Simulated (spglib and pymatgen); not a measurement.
Space group P4/nmm, origin choice 1 (No. 129); a = 3.972 Å, b = 3.972 Å, c = 7.333 Å, α = 90.00°, β = 90.00°, γ = 90.00°

```tsv
atom	site	symmetry	x	y	z
Sm	2c	4mm	0.0000	0.5000	0.3273
Mn	2a	-4m2	0.0000	0.0000	0.0000
Si	2c	4mm	0.5000	0.0000	0.1914
```

**Question.** Describe the stacking of atomic layers parallel to (110) and the surface mesh of an ideal cut.

**Answer.** Surface mesh 5.617 Å × 7.333 Å, angle 90.0°, area 41.19 Å². The stacking repeats (up to a lateral shift) every 2.809 Å. Layers (atoms within 0.1 Å grouped), per mesh:

| layer | height (Å) | atoms | gap to next (Å) |
|---|---|---|---|
| 1 | 0.00 | Si2 Sm2 | 1.40 |
| 2 | 1.40 | Mn2 | 1.40 |

The structure is the DFT-relaxed one (GGA, GGA+U or r2SCAN) of Materials Project entry mp-1019102. Analysis: spglib and pymatgen, 0.01 Å.
